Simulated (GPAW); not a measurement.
## Input and output of a self-consistent single point for MgH₂ (P1, 3 atoms in the cell) (GPAW)

Level of theory: PBEsol, GPAW PAW datasets PBEsol (made by gpaw-setup) (plane waves; GPAW).

Input as run:

```python
from ase import Atoms
from ase.units import GPa
from gpaw import GPAW

atoms = Atoms(['Mg', 'H', 'H'],
              cell=[[0.000000, 2.381065, 2.381065],
                    [2.381065, 0.000000, 2.381065],
                    [2.381065, 2.381065, 0.000000]],
              scaled_positions=[[-0.002873, 0.013802, -0.036838],
                                [0.760245, 0.761224, 0.738912],
                                [0.242628, 0.224974, 0.297925]],
              pbc=True)

calc = GPAW(mode={'name': 'pw', 'ecut': 800},
            xc='PBEsol',
            kpts=(11, 11, 11),
            occupations={'name': 'fermi-dirac', 'width': 0.05},
            nbands=-7,
            convergence={'forces': 0.001},
            symmetry={'symmorphic': False, 'tolerance': 0.0005},
            maxiter=150)

atoms.calc = calc

energy = atoms.get_potential_energy()
print('Energy (eV):', round(energy, 6))
forces = atoms.get_forces()
print('Forces (eV/Ang):')
print(forces.round(5))
stress = atoms.get_stress()
print('Stress (GPa, Voigt):', (stress / GPa).round(4))
```

Log, with long lists cut:

```
Input parameters:
  convergence: {forces: 0.001}
  kpts: [11 11 11]
  maxiter: 150
  mode: {ecut: 800,
         name: pw}
  nbands: -7
  occupations: {name: fermi-dirac,
                width: 0.05}
  symmetry: {symmorphic: False,
             tolerance: 0.0005}
  xc: PBEsol

species:
  Mg:
    name: Magnesium
    Z: 12.0
    valence: 10
    core: 2
    charge: 0.0
    file: Mg.PBEsol.gz

    # Using partial waves for Mg as LCAO basis

  H:
    name: Hydrogen
    Z: 1.0
    valence: 1
    core: 0
    charge: 0.0
    file: H.PBEsol.gz

    # Using partial waves for H as LCAO basis

Reference energy: -5462.174157  # eV

Spin-paired calculation

Convergence criteria:
 Maximum [total energy] change in last 3 cyles: 0.0005 eV / valence electron
 Maximum integral of absolute [dens]ity change: 0.0001 electrons / valence electron
 Maximum integral of absolute [eigenst]ate change: 4e-08 eV^2 / valence electron
 Maximum change in the atomic [forces] across last 2 cycles: 0.001 eV/Ang OR
Maximum error relative to the maximum force is below inf
 Maximum number of scf [iter]ations: 150

Symmetries present (total): 1
Symmetries with fractional translations: 0
1331 k-points: 11 x 11 x 11 Monkhorst-Pack grid
666 k-points in the irreducible part of the Brillouin zone
       k-points in crystal coordinates                weights
   0:     0.00000000    0.00000000    0.00000000          1/1331
   1:     0.00000000    0.00000000    0.09090909          2/1331
   2:     0.00000000    0.00000000    0.18181818          2/1331
   [... 7 lines left out ...]
          ...
 665:     0.45454545    0.45454545    0.45454545          2/1331

Wave functions: Plane wave expansion
  Cutoff energy: 800.000 eV
  Number of coefficients (min, max): 1367, 1411
  Pulay-stress correction: 0.000000 eV/Ang^3 (de/decut=0.000000)

Occupation numbers: Fermi-Dirac:
  width: 0.0500  # eV

Eigensolver

Densities:
  Coarse grid: 24*24*24 grid
  Fine grid: 48*48*48 grid
  Total Charge: 0.000000

Density mixing:
  Method: separate
  Backend: pulay
  Linear mixing parameter: 0.05
  old densities: 5
  Damping of long wavelength oscillations: 50

Hamiltonian:
  XC and Coulomb potentials evaluated on a 48*48*48 grid
  External potential:
    NoExternalPotential

XC parameters: PBEsol with 2 nearest neighbor stencil

Number of atoms: 3
Number of atomic orbitals: 10
Number of bands in calculation: 13
Number of valence electrons: 12
Bands to converge: occupied

Density initialized from atomic densities
  10 bands from LCAO basis set
  3 bands from random numbers

Atomic positions and initial magnetic moments

Positions:
   0 Mg    -0.054850   -0.094554    0.026023    ( 0.0000,  0.0000,  0.0000)
   1 H      3.571921    3.569590    3.622717    ( 0.0000,  0.0000,  0.0000)
   2 H      1.245057    1.287092    1.113391    ( 0.0000,  0.0000,  0.0000)

Unit cell:
           periodic     x           y           z      points  spacing
  1. axis:    yes    0.000000    2.381065    2.381065    24     0.1146
  2. axis:    yes    2.381065    0.000000    2.381065    24     0.1146
  3. axis:    yes    2.381065    2.381065    0.000000    24     0.1146

  Lengths:   3.367334   3.367334   3.367334
  Angles:   60.000000  60.000000  60.000000

Effective grid spacing dv^(1/3) = 0.1250

     iter     time        total  log10-change:
                         energy   eigst   dens  force
iter:   1 --:--:--    -9.464086
iter:   2 --:--:--    -9.386862   -0.88  -0.95
iter:   3 --:--:--    -8.825403   -1.43  -0.98
iter:   4 --:--:--    -8.824866   -2.87  -1.97
iter:   5 --:--:--    -8.827727c  -3.11  -1.97
iter:   6 --:--:--    -8.827007c  -5.00  -2.56
iter:   7 --:--:--    -8.826761c  -4.80  -3.01
iter:   8 --:--:--    -8.826744c  -6.55  -3.52
iter:   9 --:--:--    -8.826745c  -8.02c -4.02c
iter:  10 --:--:--    -8.826743c  -7.25  -4.06c
iter:  11 --:--:--    -8.826743c  -8.96c -4.79c -2.49
iter:  12 --:--:--    -8.826744c  -8.57c -4.83c -3.67c

Converged after 12 iterations.

Dipole moment: (0.496663, 0.895727, -0.256283) |e|*Ang

Energy contributions relative to reference atoms: (reference = -5462.174157)

Kinetic:         +4.944065
Potential:       -3.881168
External:        +0.000000
XC:              -9.842128
Entropy (-ST):   -0.003412
Local:           -0.045806
SIC:             +0.000000
--------------------------
Free energy:     -8.828450
Extrapolated:    -8.826744

Showing only first 2 kpts
 Kpt  Band  Eigenvalues  Occupancy
  0     4     -6.19819    2.00000
  0     5      4.81532    0.00000
  0     6     12.82406    0.00000
  0     7     13.05179    0.00000

  1     4     -6.04607    2.00000
  1     5      4.46693    0.00000
  1     6     12.12124    0.00000
  1     7     12.80432    0.00000

Fermi level: 3.77673

No gap
No difference between direct/indirect transitions
Energy (eV): -8.826744

Forces in eV/Ang:
  0 Mg    0.46486    0.57284   -0.27730
  1 H    -0.02892   -0.01463   -0.26273
  2 H    -0.43589   -0.55813    0.54000

Stress tensor:
    -0.001081    -0.011227     0.006776
    -0.011227     0.000067     0.005567
     0.006776     0.005567    -0.001199
Stress (GPa, Voigt): [-0.1732  0.0108 -0.1921  0.892   1.0856 -1.7987]
```

The run converged in 12 iterations. GPAW prints stress with tension positive.

The starting cell comes from a database of computed structures (which also holds hypothetical and non-ambient phases and stackings), without a prior relaxation at this level. Its atoms were displaced at random from the sites of space group no. 225.

Cost on one core of a shared machine: roughly 4 min.
